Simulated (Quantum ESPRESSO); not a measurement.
Field gradients of BaSrI₄ from PBE PAW (JTH datasets; density from pw.x of a modified build of Quantum ESPRESSO, gradients reconstructed from it by a script), 20 Ha, k-mesh 5×5×5 through Γ:

```xyz
6
Lattice="2.9350 1.6945 9.3638 -2.9350 1.6945 9.3638 0.0000 -3.3891 9.3638" Properties=species:S:1:pos:R:3 pbc="T T T"
Ba     0.0000     0.0000     0.0000
Sr     0.0000     0.0000    14.0457
I      0.0000     0.0000    17.4954
I      0.0000     0.0000    10.5960
I      0.0000     0.0000    24.4650
I      0.0000     0.0000     3.6264
```
The cell comes from the Materials Project (a computed structure). It is BaSrI4 in R-3m; whether this form has been observed was not checked. Stability against distortions was not tested.

Vzz is the sum of three terms, each taken along its main axis: the smooth valence density, the ions (nucleus and frozen core) with the augmentation charges of all other spheres, and the all-electron minus smooth density in the atom's own sphere. The split hangs on the datasets.  Cores are frozen. Ba, Sr, I had no test against all-electron runs. Spin–orbit coupling is left out, a limit on Ba, I.

```csv
site,smooth valence density,ions and other spheres,own sphere,Vzz (a.u.)
Ba (atom 1),0.001,-0.002,?,?
Sr (atom 2),-0.007,0.007,?,?
"I1 (atoms 3, 4)",0.000,0.002,?,?
"I2 (atoms 5, 6)",0.001,-0.003,?,?
```

Fill in the missing entries.


- Ba (atom 1), own sphere: -0.053
- Ba (atom 1), Vzz (a.u.): -0.053
- Sr (atom 2), own sphere: -0.054
- Sr (atom 2), Vzz (a.u.): -0.054
- I1 (atoms 3, 4), own sphere: 0.211
- I1 (atoms 3, 4), Vzz (a.u.): 0.213
- I2 (atoms 5, 6), own sphere: -0.201
- I2 (atoms 5, 6), Vzz (a.u.): -0.203
